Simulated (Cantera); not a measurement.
Predominance diagram of Li at 1850 K against the partial pressures of O₂ and F₂ (log10, bar). Source: NASA polynomial tables (part measured, part estimated), evaluated in Cantera. Candidates: Li(l), LiF(l), Li₂O(l). Only these pure phases compete in this equilibrium. Not in the tables: the peroxide.

```
log p(F₂) \ log p(O₂)
        columns: -10, -9.5, -9, -8.5, -8, -7.5, -7, -6.5, -6, -5.5, -5, -4.5, -4, -3.5, -3, -2.5, -2, -1.5, -1, -0.5, 0
      0  A A A A A A A A A A A A A A A A A A A A A
   -1.5  A A A A A A A A A A A A A A A A A A A A A
   -3.1  A A A A A A A A A A A A A A A A A A A A A
   -4.6  A A A A A A A A A A A A A A A A A A A A A
   -6.2  A A A A A A A A A A A A A A A A A A A A A
   -7.7  A A A A A A A A A A A A A A A A A A A A A
   -9.3  A A A A A A A A A A A A A A A A A A A A A
  -10.8  A A A A A A A A A A A A A A A A A A A A A
  -12.4  A A A A A A A A A A A A A A A A A A A A A
  -13.9  A A A A A A A A A A A A A A A A A A A A A
  -15.5  A A A A A A A A A A A A A A A A A A A A A
    -17  A A A A A A A A A A A A A A A A A B B B B
```

A: LiF(l); B: Li₂O(l).
